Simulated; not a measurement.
A set of cells, compared by their size of the site moment on Co.

Cell A: a slab of TiN (rock salt, Fm-3m) cut along (111), 37 atoms, hexagonal cell of 9.01 Å (70.3 Å²), symmetry P3m1, 4.3 Å thick under 16 Å of vacuum, in-plane vectors held at the crystal's; planes from bottom to top: Ti9 | N9 | Ti9 | N9 | Co, its two faces unlike (dipole correction applied); added, foreign or displaced atoms, above the top plane: Co bound to 3 N at 1.88 Å; partly filled levels (a metallic host or states in the gap) with PBE; spin state with PBE: parallel moments, net moment 17.3 μB a cell, k-point mesh 3×3×1.
```
CELL_PARAMETERS angstrom
      9.00931     0.00000     0.00000
     -4.50466     7.80229     0.00000
      0.00000     0.00000    20.61893
ATOMIC_POSITIONS crystal
  Ti 0.10944 0.22139 0.39081
  N  0.99964 0.99943 0.44408
  Ti 0.21816 0.10298 0.51229
  N  0.11444 0.22389 0.56031
  Ti 0.11140 0.55526 0.39079
  N  0.99964 0.33355 0.44408
  Ti 0.21816 0.44851 0.51229
  N  0.11182 0.55484 0.55538
  Ti 0.11140 0.88947 0.39079
  N  0.00000 0.66667 0.44192
  Ti 0.22357 0.77845 0.51781
  N  0.11182 0.89032 0.55538
  Ti 0.44528 0.22139 0.39081
  N  0.33312 0.99943 0.44408
  Ti 0.55467 0.11200 0.52052
  N  0.44278 0.22389 0.56031
  Ti 0.44528 0.55723 0.39081
  N  0.33333 0.33333 0.43983
  Ti 0.56368 0.44851 0.51229
  N  0.44278 0.55223 0.56031
  Ti 0.44640 0.88986 0.39424
  N  0.33312 0.66703 0.44408
  Ti 0.55467 0.77601 0.52052
  N  0.44364 0.88848 0.55796
  Ti 0.77680 0.22027 0.39424
  N  0.66667 0.00000 0.44604
  Ti 0.89066 0.11200 0.52052
  N  0.77818 0.22303 0.55796
  Ti 0.77720 0.55526 0.39079
  N  0.66724 0.33355 0.44408
  Ti 0.88822 0.44310 0.51781
  N  0.77635 0.55484 0.55538
  Ti 0.77680 0.88986 0.39424
  N  0.66724 0.66703 0.44408
  Ti 0.88822 0.77845 0.51781
  N  0.77818 0.88848 0.55796
  Co 0.33333 0.33333 0.59805
```

Cell B: a slab of TiN (rock salt, Fm-3m) cut along (111), 37 atoms, hexagonal cell of 9.01 Å (70.3 Å²), symmetry P3m1, 4.5 Å thick under 16 Å of vacuum, in-plane vectors held at the crystal's; planes from bottom to top: Ti9 | N9 | Ti | Ti8 | N9 | Co, its two faces unlike (dipole correction applied); added, foreign or displaced atoms, above the top plane: Co bound to 3 N at 1.94 Å; partly filled levels (a metallic host or states in the gap) with PBE; spin state with PBE: parallel moments, net moment 16.5 μB a cell, k-point mesh 3×3×1.
```yaml
crystal:
  lattice:
    - [9.00931, 0.00000, 0.00000]
    - [-4.50466, 7.80229, 0.00000]
    - [0.00000, 0.00000, 20.97225]
  atoms:
    - { symbol: Ti, position: [0.11338, 0.22336, 0.38591] }
    - { symbol: N, position: [0.00001, 0.99999, 0.43523] }
    - { symbol: Ti, position: [0.22489, 0.11305, 0.51121] }
    - { symbol: N, position: [0.11082, 0.22207, 0.54738] }
    - { symbol: Ti, position: [0.11116, 0.55565, 0.38848] }
    - { symbol: N, position: [0.00001, 0.33336, 0.43523] }
    - { symbol: Ti, position: [0.22489, 0.44517, 0.51121] }
    - { symbol: N, position: [0.11019, 0.55372, 0.54867] }
    - { symbol: Ti, position: [0.11116, 0.88884, 0.38848] }
    - { symbol: N, position: [0.99894, 0.66613, 0.43876] }
    - { symbol: Ti, position: [0.22222, 0.77778, 0.51237] }
    - { symbol: N, position: [0.11019, 0.88981, 0.54867] }
    - { symbol: Ti, position: [0.43963, 0.21259, 0.38260] }
    - { symbol: N, position: [0.33387, 0.00106, 0.43876] }
    - { symbol: Ti, position: [0.55483, 0.11305, 0.51121] }
    - { symbol: N, position: [0.44929, 0.23192, 0.55045] }
    - { symbol: Ti, position: [0.43963, 0.56037, 0.38260] }
    - { symbol: N, position: [0.33284, 0.33309, 0.43369] }
    - { symbol: Ti, position: [0.55556, 0.44444, 0.48705] }
    - { symbol: N, position: [0.44929, 0.55071, 0.55045] }
    - { symbol: Ti, position: [0.44435, 0.88884, 0.38848] }
    - { symbol: N, position: [0.33387, 0.66613, 0.43876] }
    - { symbol: Ti, position: [0.55483, 0.77511, 0.51121] }
    - { symbol: N, position: [0.44628, 0.88981, 0.54867] }
    - { symbol: Ti, position: [0.77664, 0.22336, 0.38591] }
    - { symbol: N, position: [0.66664, 0.99999, 0.43523] }
    - { symbol: Ti, position: [0.88889, 0.11111, 0.50917] }
    - { symbol: N, position: [0.77793, 0.22207, 0.54738] }
    - { symbol: Ti, position: [0.78741, 0.56037, 0.38260] }
    - { symbol: N, position: [0.66691, 0.33309, 0.43369] }
    - { symbol: Ti, position: [0.88695, 0.44517, 0.51121] }
    - { symbol: N, position: [0.76808, 0.55071, 0.55045] }
    - { symbol: Ti, position: [0.77664, 0.88662, 0.38591] }
    - { symbol: N, position: [0.66691, 0.66716, 0.43369] }
    - { symbol: Ti, position: [0.88695, 0.77511, 0.51121] }
    - { symbol: N, position: [0.77793, 0.88918, 0.54738] }
    - { symbol: Co, position: [0.55556, 0.44444, 0.59839] }
```

Plane-wave PAW calculations with the program, its default PAW set, cutoff 420 eV. The structures are at rest with PBE, within the held lattices; other levels are single points on them. HSE06 runs on coarser k-point meshes. Some cells are metallic or hold partly filled levels, where a hybrid on a coarse mesh is less sure. Neutral cells; Fermi-Dirac smearing of at most 0.05 eV in the solids, energies taken to zero width. The lattices are those relaxed with PBE, so at other levels the solids can be strained, which adds to the spread. Larger cells are relaxed from a start prepared with the learned potential CHGNet, on a coarser mesh till forces fall under 0.03 eV/Å, which some starts already meet. The structures are the rest points that the relaxations reached, not proven lowest. The d electrons get no Hubbard U. Spin states are those reached from the starting moments, not proven ground states. No correction for cell size. A dispersion term ran beside these levels; it doesn't touch the electrons. Spin density integrated in a sphere around each atom; mean over the atoms, with the range where they differ.

Values (μB):

```csv
cell,PBE,HSE06
A,1.69,1.96
B,1.81,2.16
```

With PBE the value of B exceeds that of A by 0.12 μB. With HSE06 the value of B exceeds that of A by 0.2 μB.
